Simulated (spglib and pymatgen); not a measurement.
**Tl₁₀Hg₃Cl₁₆ structure problem**

Space group I4/m (No. 87); a = b = 8.4600 Å, c = 23.9558 Å, α = β = γ = 90.00°

```csv
atom,site,symmetry,x,y,z
Tl,16i,1,0.1673,0.3660,0.0891
Tl,4e,4..,0.0000,0.0000,0.2663
Hg,2a,4/m..,0.0000,0.0000,0.0000
Hg,4d,-4..,0.0000,0.5000,0.2500
Cl,4e,4..,0.0000,0.0000,0.3991
Cl,16i,1,0.3349,0.1658,0.1849
Cl,8h,m..,0.3257,0.1485,0.0000
Cl,4e,4..,0.0000,0.0000,0.0991
```

List the strongest reflections for Cu Kα radiation (λ = 1.54184 Å).

Simulated powder pattern, Cu Kα, λ = 1.54184 Å (kinematic, ideal powder, no thermal factors, no anomalous dispersion; the 30 strongest lines at most, above 1 %, up to 2θ = 90°):

| 2θ (°) | d (Å) | I/Imax (%) | hkl |
|---|---|---|---|
| 15.26 | 5.807 | 14 | (103) |
| 22.27 | 3.993 | 41 | (006) |
| 22.29 | 3.989 | 26 | (202) |
| 23.81 | 3.737 | 65 | (121)+(211) |
| 25.79 | 3.455 | 41 | (204) |
| 26.85 | 3.321 | 10.0 | (116) |
| 28.13 | 3.173 | 8.8 | (107) |
| 29.87 | 2.991 | 21 | (220) |
| 30.10 | 2.969 | 100 | (125)+(215) |
| 33.49 | 2.676 | 12 | (224) |
| 33.50 | 2.675 | 39 | (310)+(130) |
| 34.35 | 2.611 | 13 | (312)+(132) |
| 35.37 | 2.538 | 28 | (217)+(127) |
| 36.77 | 2.444 | 17 | (208) |
| 40.59 | 2.222 | 8.4 | (316)+(136) |
| 43.45 | 2.083 | 9.6 | (402) |
| 45.43 | 1.996 | 11 | (0 0 12) |
| 45.48 | 1.994 | 18 | (404) |
| 48.10 | 1.892 | 25 | (240)+(420) |
| 48.21 | 1.887 | 19 | (1 2 11)+(2 1 11) |
| 48.25 | 1.886 | 11 | (145)+(415) |
| 51.19 | 1.785 | 21 | (3 1 10)+(1 3 10) |
| 53.01 | 1.728 | 7.6 | (408) |
| 53.61 | 1.710 | 12 | (246)+(426) |
| 62.19 | 1.493 | 14 | (525)+(255) |
| 65.36 | 1.428 | 7.2 | (527)+(257) |
| 66.29 | 1.410 | 8.7 | (600)+(354) |
| 68.31 | 1.373 | 8.3 | (2 4 12)+(4 2 12) |
| 70.48 | 1.336 | 8.7 | (4 3 11)+(5 0 11) |
| 71.44 | 1.321 | 9.2 | (1 2 17)+(2 1 17) |

The structure is the DFT-relaxed one (GGA, GGA+U or r2SCAN) of Materials Project entry mp-573974. Worked out with spglib and pymatgen to 0.01 Å.
